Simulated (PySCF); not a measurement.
Gas-phase reaction: 3 CH2Cl2 → 6 Cl + C3H6 (propylene)

Method: PySCF energies plus ideal-gas RRHO corrections (1 bar). Table values come from the NASA 1993 polynomials. † marks an energy on the PBE0/def2-TZVP geometry and frequencies. Open shells (unrestricted): Cl (multiplicity 2); the rest are closed-shell singlets. Spin-orbit splitting is ignored; it lowers the true energy and changes the entropy of Cl. B3LYP is the form with VWN-RPA correlation.

ωB97X-V/def2-TZVP† gives ΔH°(298 K) = 1058.9 kJ.

### Question
What does B3LYP/def2-TZVP† give, and where does the table lie?

### Answer
B3LYP/def2-TZVP†: 965.2 kJ. Table: 1033.7 kJ.
